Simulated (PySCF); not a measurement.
Gas-phase reaction: Cl + OH = HOCl

Computed with PySCF and rigid-rotor harmonic-oscillator thermochemistry at 1 bar. 'Table' is the NASA 1993 thermochemical table (part measured, part estimated). † marks an energy on the PBE0/def2-TZVP geometry and frequencies. MP2 freezes the core. Open shells (unrestricted): Cl (multiplicity 2), OH (multiplicity 2); the rest are closed-shell singlets. Spin-orbit splitting is ignored; it lowers the true energy and changes the entropy of Cl, OH. B3LYP is the form with VWN-RPA correlation. MP2 isn't extrapolated to the basis-set limit. The table's entry may be an old estimate for OH, HOCl (not checked at source).

```json
[
 {"level": "table", "ΔH°(298 K), kJ": "-235.1"},
 {"level": "B3LYP/def2-TZVP†", "ΔH°(298 K), kJ": "-220.4"},
 {"level": "M06-2X/def2-TZVP†", "ΔH°(298 K), kJ": "(withheld)"},
 {"level": "MP2/def2-SVP†", "ΔH°(298 K), kJ": "(withheld)"},
 {"level": "PBE0/def2-QZVP†", "ΔH°(298 K), kJ": "(withheld)"},
 {"level": "PBE0/def2-SVP†", "ΔH°(298 K), kJ": "-218.9"},
 {"level": "r2SCAN/def2-TZVP†", "ΔH°(298 K), kJ": "-229.7"},
 {"level": "ωB97X-V/def2-TZVP†", "ΔH°(298 K), kJ": "(withheld)"}
]
```

What belongs in the gaps?


- M06-2X/def2-TZVP†, ΔH°(298 K), kJ: -238.8
- MP2/def2-SVP†, ΔH°(298 K), kJ: -201.4
- PBE0/def2-QZVP†, ΔH°(298 K), kJ: -232.5
- ωB97X-V/def2-TZVP†, ΔH°(298 K), kJ: -234.3
